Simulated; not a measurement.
Input (r2SCAN0/def2-TZVPD):

Input for the program:
```yaml
crystal:
  periodic: [false, false, false]
  atoms:
    - {symbol: Ge, position_ang: [-0.08027135, -0.03823055, 0.48885693]}
    - {symbol: O, position_ang: [0.56375199, -1.28176673, -0.83360902]}
    - {symbol: H, position_ang: [1.22471382, -0.78926245, -1.33354929]}
    - {symbol: O, position_ang: [-0.30119500, 1.40681380, -0.76537753]}
    - {symbol: H, position_ang: [-0.75648660, 1.01226333, -1.51798018]}
basis:
  gaussian:
    orbitals: def2-TZVPD
hamiltonian:
  xc: {name: r2SCAN0}
total_charge: -1
magnetization: {spin_polarized: true, initial_magnetization: 1}
output: {forces: true}
```

Output:

```
Functional definition: r2SCAN0
integrals: 0.07 GiB planned
896 factors; their error is unknown
mean field: 0.86 GiB planned
mean field evaluation 1: about -60643.3046 eV, gradient 1.9e1 eV
mean field evaluation 2: about -60641.8793 eV, gradient 2.9e1 eV
mean field evaluation 4: about -60644.4972 eV, gradient 8.4e-1 eV
mean field evaluation 8: about -60644.7422 eV, gradient 3.6e-2 eV
mean field evaluation 16: about -60644.7423 eV, gradient 8.8e-5 eV
mean field -60644.74225425 eV, -2228.6531713611 hartree, gradient 8.4e-5 eV, S^2 0.760310; 0 other end points of the search recorded, 0 dependent functions left out
the calculation of the forces begins
reference -60644.74227365 eV, -2228.6531720738 hartree; 26, 25 occupied and 126, 127 virtual orbitals, 896 factors
Total energy: -60644.74227365 eV, -2228.6531720738 hartree
Atom 0 at    -0.080271    -0.038231     0.488857 Å, force     0.125470     0.059757    -0.764120 eV/Å
Atom 1 at     0.563752    -1.281767    -0.833609 Å, force     0.039981     0.612201     0.208022 eV/Å
Atom 2 at     1.224714    -0.789262    -1.333549 Å, force    -0.241767    -0.192993     0.186326 eV/Å
Atom 3 at    -0.301195     1.406814    -0.765378 Å, force    -0.088803    -0.635453     0.089304 eV/Å
Atom 4 at    -0.756487     1.012263    -1.517980 Å, force     0.165118     0.156488     0.280468 eV/Å
Dipole moment:     0.032827     0.015635    -0.199921 e Å
```
